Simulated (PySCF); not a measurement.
Gas-phase reaction: 3 H2BNH2 + N2 ⇌ borazine + 2 NH3

Energies from PySCF, thermal terms from the rigid-rotor harmonic-oscillator model, ideal gas at 1 bar. † marks an energy on the PBE0/def2-TZVP geometry and frequencies; other levels use their own. 6-31G* has spherical d functions here. All species are closed-shell singlets. H2BNH2: computed as isolated molecules; such fragments, hydroxides, amides, oligomers or adducts are transient or little studied in the gas.

HF/6-31G* gives ΔH°(298 K) = -256 kJ.

### Question
What do PBE0/def2-SVP†, ωB97X-V/def2-TZVP†, PBE/def2-SVP give?

### Answer
PBE0/def2-SVP†: -371 kJ; ωB97X-V/def2-TZVP†: -328 kJ; PBE/def2-SVP: -346 kJ. For scale, ΔH°(298 K) is -256 kJ at this level, -333 kJ at ωB97M-V/def2-TZVP†, and runs from -447 to -256 kJ over the 18 levels computed († marks an energy on the PBE0/def2-TZVP geometry).
